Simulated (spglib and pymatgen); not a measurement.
A powder of Nd(NiSn)2 is tetragonal.

Simulated powder pattern, Cu Kα, λ = 1.54184 Å (kinematic, ideal powder, no thermal factors, no anomalous dispersion; the 18 strongest lines at most, above 1 %, up to 2θ = 90°):

```csv
2θ (°),I/Imax (%)
26.21,5.9
28.71,14
30.04,13
33.30,68
33.76,100
41.04,70
46.02,20
49.23,23
53.85,34
59.44,23
62.23,14
65.97,19
69.87,7.5
70.13,23
78.30,7.3
84.35,9.1
88.67,14
89.04,7.3
```

Index the lines and give the lattice centring and cell parameters.

Centring P, a = b = 4.3981 Å, c = 10.2017 Å, α = β = γ = 90.00°. Lines: 26.21° (003), 28.71° (110), 30.04° (111), 33.30° (103), 33.76° (112), 41.04° (200), 46.02° (114), 49.23° (105), 53.85° (213), 59.44° (220), 62.23° (116), 65.97° (215), 69.87° (303), 70.13° (312), 78.30° (314), 84.35° (323), 88.67° (208), 89.04° (400). The structure behind the pattern has space group P4/nmm, origin choice 1 (No. 129); the lines alone need not fix it.

Structure: Materials Project mp-20000, relaxed with DFT. (spglib and pymatgen; tolerance 0.01 Å.)
